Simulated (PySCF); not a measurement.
Gas-phase reaction: 2 TiCl₂(OH)₂ + 2 HCl + 2 Cl ⇌ 2 TiCl₄.H₂O + H₂O₂

Energies from PySCF, thermal terms from the rigid-rotor harmonic-oscillator model, ideal gas at 1 bar. † marks an energy on the PBE0/def2-TZVP geometry and frequencies; other levels use their own. MP2 freezes the core. Open shells (unrestricted): Cl (multiplicity 2); the rest are closed-shell singlets. Spin-orbit splitting is ignored; it lowers the true energy and changes the entropy of Cl. Adducts (TiCl₄.H₂O) have no counterpoise correction, and HF, PBE, BLYP, B3LYP and PBE0 lack dispersion. TiCl₂(OH)₂, TiCl₄.H₂O: computed as isolated molecules; such fragments, hydroxides, amides, oligomers or adducts are transient or little studied in the gas. MP2 isn't extrapolated to the basis-set limit.

ωB97X-V/def2-TZVP† gives ΔH°(298 K) = -169 kJ.

Q: What do MP2/def2-TZVPP†, r2SCAN/def2-TZVP†, PBE0/def2-TZVP give?

A: MP2/def2-TZVPP†: -214 kJ; r2SCAN/def2-TZVP†: -211 kJ; PBE0/def2-TZVP: -186 kJ. For scale, ΔH°(298 K) is -169 kJ at this level, -192 kJ at ωB97M-V/def2-TZVP†, and runs from -394 to 99 kJ over the 19 levels computed.
